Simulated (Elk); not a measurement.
## How a calculation on Na3Tl (Pm-3m, 4 atoms in the cell) responds to its settings

```
CELL_PARAMETERS angstrom
      4.90923     0.00000     0.00000
      0.00000     4.90923     0.00000
      0.00000     0.00000     4.90923
ATOMIC_POSITIONS crystal
  Na 0.00000 0.50000 0.50000
  Na 0.50000 0.00000 0.50000
  Na 0.50000 0.50000 0.00000
  Tl 0.00000 0.00000 0.00000
```

Base run A: Elk with LDA (PW92), all-electron FP-LAPW, Elk's shipped species files, LAPW+lo basis, self-consistent single point.

Its settings: rgkmax = 8; stype = 0; swidth = 0.00183747 Ha; ngridk = 5 5 5; vkloff = 0.5 0.5 0.5; gmaxvr = 16 1/bohr; nxoapwlo = 1; maxscl = 100.

The starting cell comes from a database of computed structures (which also holds hypothetical and non-ambient phases and stackings), without a prior relaxation at this level. Values depend on the basis (sphere radii, cutoffs, local orbitals), which need not be converged.

ΔE is the total energy (no entropy term) per atom less that of run A. 

| run | swidth | ΔE (meV/atom) |
|---|---|---|
| A | 0.00183747 Ha | 0.00 |
| B | 7.34986e-05 Ha | -0.10 |
| C | 0.000367493 Ha | -0.10 |
| D | 0.000918733 Ha | -0.08 |
| E | 0.00367493 Ha | 0.44 |
| F | 0.0055124 Ha | 1.12 |
| G | 0.00734986 Ha | 2.2 |
| H | 0.0110248 Ha | 6.1 |
| I | 0.0183747 Ha | 22.6 |
| J | 0.0293995 Ha | 72.1 |

Run D against A: The total energy is nearly the same (within 1 meV/atom).

Run J against A: The total energy rises by 72.1 meV/atom.

Run G against A: The total energy goes up by 2.2 meV/atom.
